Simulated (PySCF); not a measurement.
Gas-phase reaction: 2 BH2 + 2 CH2 → B2H6 + C2H2 (acetylene)

Computed with PySCF and rigid-rotor harmonic-oscillator thermochemistry at 1 bar. S°(298 K) at PBE0/def2-TZVP differs from the NASA 1993 table for BH2 (+14 J/mol/K); whether the harmonic model or the table's entry is off was not settled. † marks an energy on the PBE0/def2-TZVP geometry and frequencies; other levels use their own. 6-31G* has spherical d functions here. Open shells (unrestricted): BH2 (multiplicity 2), CH2 (multiplicity 3); the rest are closed-shell singlets. B3LYP is the form with VWN-RPA correlation. The harmonic model lacks anharmonicity and excited electronic states, which grow with temperature; levels with a mode under 35 cm⁻¹ are left out.

ΔH° and ΔS° at 298 K: B3LYP/def2-TZVP† -1116 kJ, -346 J/K; HF/6-31G* -697 kJ, -351 J/K; PBE/def2-SVP -1169 kJ, -345 J/K; PBE0/def2-QZVP† -1121 kJ, -346 J/K; PBE0/def2-SVP† -1120 kJ, -346 J/K.

**Question.** With the heat capacities included, give log10 K (1 bar) at 1000, 1200, 1600, 2000, 2500 K from B3LYP/def2-TZVP†, HF/6-31G*, PBE/def2-SVP, PBE0/def2-QZVP†, PBE0/def2-SVP†.

**Answer.** 
| T (K) | B3LYP/def2-TZVP† | HF/6-31G* | PBE/def2-SVP | PBE0/def2-QZVP† | PBE0/def2-SVP† |
|---|---|---|---|---|---|
| 1000 | 39.8 | 17.5 | 42.7 | 40.1 | 40.0 |
| 1200 | 30.1 | 11.4 | 32.5 | 30.3 | 30.3 |
| 1600 | 18.1 | 3.9 | 19.9 | 18.2 | 18.2 |
| 2000 | 10.9 | -0.5 | 12.5 | 11.1 | 11.0 |
| 2500 | 5.3 | -4.0 | 6.6 | 5.4 | 5.4 |
